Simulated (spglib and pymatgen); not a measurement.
Space group R-3m, hexagonal axes (No. 166); a = 3.8152 Å, b = 3.8152 Å, c = 18.4265 Å, α = 90.00°, β = 90.00°, γ = 120.00°

```csv
atom,site,symmetry,x,y,z
La,3b,-3m,0.0000,0.0000,0.5000
Ag,3a,-3m,0.0000,0.0000,0.0000
O,6c,3m,0.0000,0.0000,0.1105
```

Q: Expand the sites to the full conventional cell.

A: 12 atoms, in fractional coordinates:

```tsv
atom	x	y	z
La	0.0000	0.0000	0.5000
La	0.3333	0.6667	0.1667
La	0.6667	0.3333	0.8333
Ag	0.0000	0.0000	0.0000
Ag	0.3333	0.6667	0.6667
Ag	0.6667	0.3333	0.3333
O	0.0000	0.0000	0.1105
O	0.0000	0.0000	0.8895
O	0.3333	0.6667	0.5562
O	0.3333	0.6667	0.7772
O	0.6667	0.3333	0.2228
O	0.6667	0.3333	0.4438
```

Coordinates from mp-753260 of the Materials Project (computed, not measured). (spglib and pymatgen; tolerance 0.01 Å.)
